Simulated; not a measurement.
Cartesian coordinates (Å):
```xyz
11

Nb    -0.0024     0.0595    -0.2701
O     -1.1050    -0.3212    -1.7903
H     -1.9219     0.1906    -1.9350
O     -0.4557    -0.6777     1.4963
H     -0.0535    -1.5452     1.6849
O      1.3712     1.3712    -0.5716
H      1.1625     2.3020    -0.3686
O      1.1727    -1.4172    -0.4967
H      1.7277    -2.1495    -0.1881
O     -1.1898     1.4412     0.3875
H     -1.6038     1.3962     1.2683
```
Charge 0, multiplicity 1.

Method: the program with frozen-core CCSD(T)/def2-TZVPP // PBE-D3(BJ)/def2-SVP.

```json
{
  "HF energy": "-433.98939 Ha",
  "MP2 correlation energy": "-1.69468 Ha"
}
```

**Question.** Estimate the CCSD correlation energy, the (T) correction, the total energy and the T1 diagnostic.

**Answer.** 
```
Item                             Value
-----------------------  -------------
CCSD correlation energy    -1.67350 Ha
(T) correction             -0.07700 Ha
CCSD(T) total energy     -435.73989 Ha
T1 diagnostic                    0.021
```
